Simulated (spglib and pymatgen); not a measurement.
Space group P6₃/m (No. 176); a = b = 9.272 Å, c = 5.367 Å, α = β = 90.00°, γ = 120.00°

```json
[
 {"atom": "Sm", "site": "6h", "symmetry": "m..", "x": "0.4047", "y": "0.0907", "z": "0.2500"},
 {"atom": "W", "site": "2c", "symmetry": "-6..", "x": "0.3333", "y": "0.6667", "z": "0.2500"},
 {"atom": "Cl", "site": "6h", "symmetry": "m..", "x": "0.1908", "y": "0.2399", "z": "0.2500"},
 {"atom": "O", "site": "12i", "symmetry": "1", "x": "0.1575", "y": "0.5219", "z": "0.0151"}
]
```

Q: Expand the sites to the full conventional cell.

A: 26 atoms, in fractional coordinates:

| atom | x | y | z |
|---|---|---|---|
| Sm | 0.0907 | 0.6860 | 0.7500 |
| Sm | 0.3140 | 0.4047 | 0.7500 |
| Sm | 0.4047 | 0.0907 | 0.2500 |
| Sm | 0.5953 | 0.9093 | 0.7500 |
| Sm | 0.6860 | 0.5953 | 0.2500 |
| Sm | 0.9093 | 0.3140 | 0.2500 |
| W | 0.3333 | 0.6667 | 0.2500 |
| W | 0.6667 | 0.3333 | 0.7500 |
| Cl | 0.0491 | 0.8092 | 0.2500 |
| Cl | 0.1908 | 0.2399 | 0.2500 |
| Cl | 0.2399 | 0.0491 | 0.7500 |
| Cl | 0.7601 | 0.9509 | 0.2500 |
| Cl | 0.8092 | 0.7601 | 0.7500 |
| Cl | 0.9509 | 0.1908 | 0.7500 |
| O | 0.1575 | 0.5219 | 0.0151 |
| O | 0.1575 | 0.5219 | 0.4849 |
| O | 0.3644 | 0.8425 | 0.0151 |
| O | 0.3644 | 0.8425 | 0.4849 |
| O | 0.4781 | 0.6356 | 0.0151 |
| O | 0.4781 | 0.6356 | 0.4849 |
| O | 0.5219 | 0.3644 | 0.5151 |
| O | 0.5219 | 0.3644 | 0.9849 |
| O | 0.6356 | 0.1575 | 0.5151 |
| O | 0.6356 | 0.1575 | 0.9849 |
| O | 0.8425 | 0.4781 | 0.5151 |
| O | 0.8425 | 0.4781 | 0.9849 |

Structure: Materials Project mp-1208868, relaxed with DFT. Worked out with spglib and pymatgen to 0.01 Å.
